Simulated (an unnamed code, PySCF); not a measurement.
System: C2HO2, charge 0, multiplicity 2. It need not be the lowest isomer of its formula. SMILES: O=[C]C=O
Structure (B3LYP-D3(BJ)/def2-TZVP (unnamed code) minimum search):
```xyz
5

C      0.4147     0.5016     0.0051
C      0.0786    -0.8456    -0.0088
O      0.6406     1.6312     0.0168
O     -1.1265    -1.1808    -0.0119
H      0.9280    -1.5394    -0.0163
```
Charge 0, spin multiplicity 2.

Quantity: atomisation energy (electronic, to ground-state atoms), in eV. Cores are frozen in the correlated levels unless marked. UHF or UKS for open shells. Spin-orbit coupling is left out. Non-relativistic. The coupled-cluster limit lacks core correlation, which all-electron functionals hold. Basis-set limits of correlation are two-point, X^-3; Hartree-Fock from the larger set. [CCSD(T)-MP2]/basis is that difference in the basis named.

```
level                                                                 program  atomisation energy (eV)  minus last row
-------------------------------------------------------------  --------------  -----------------------  --------------
HF-D3(BJ)/def2-TZVPD                                            PySCF + dftd3                    15.70           -7.62
revPBE/def2-TZVPD                                                     unnamed                    24.08            0.76
BP86-D3(BJ)/def2-TZVPD                                          PySCF + dftd3                    25.15            1.83
PBE0-D4/def2-TZVPD                                            unnamed + dftd4                    23.89            0.57
r2SCANh-D4/def2-TZVPD                                         unnamed + dftd4                    23.53            0.21
r2SCANh/def2-TZVPD                                                    unnamed                    23.51            0.19
MP2/aug-cc-pVTZ                                                       unnamed                    23.59            0.27
RI-MP2/cc-pVTZ                                                        unnamed                    23.41            0.09
CCSD(T)/cc-pVTZ                                                       unnamed                    22.54           -0.78
RI-MP2/CBS(aug-cc-pVTZ,aug-cc-pVQZ)+[CCSD(T)-MP2]/aug-cc-pVTZ         unnamed                    23.32            0.00
```
